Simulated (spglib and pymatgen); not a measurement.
# InP3 structure problem

A powder of InP3 is trigonal.

Simulated powder pattern, Co Kα, λ = 1.79026 Å (kinematic, ideal powder, no thermal factors, no anomalous dispersion; the 18 strongest lines at most, above 1 %, up to 2θ = 90°):

```
2θ (°)  I/Imax (%)
------  ----------
25.95           42
27.69           48
30.80           15
38.32          100
44.67           14
47.93           26
48.98          9.3
53.38           27
57.19           31
62.90           12
63.84           10
66.37          7.8
70.95           14
75.35          7.1
78.57          6.2
82.05          6.9
85.44          8.4
88.63          6.5
```

Q: What lattice and cell parameters give these lines?

A: Centring R, a = 7.481 Å, b = 7.481 Å, c = 10.113 Å, α = 90.00°, β = 90.00°, γ = 120.00°. Lines: 25.95° (0 1 -1 2), 27.69° (1 1 -2 0), 30.80° (0003), 38.32° (2 0 -2 2), 44.67° (1 0 -1 4), 47.93° (1 2 -3 2), 48.98° (3 0 -3 0), 53.38° (0 2 -2 4), 57.19° (2 2 -4 0), 62.90° (2 0 -2 5), 63.84° (3 1 -4 2), 66.37° (2 2 -4 3), 70.95° (0 4 -4 2), 75.35° (1 3 -4 4), 78.57° (4 1 -5 0), 82.05° (4 0 -4 4), 85.44° (0 2 -2 7), 88.63° (3 2 -5 4). The structure behind the pattern has space group R-3m, hexagonal axes (No. 166); the lines alone need not fix it.

Coordinates from mp-20050 of the Materials Project (computed, not measured). By spglib and pymatgen, symprec 0.01 Å.
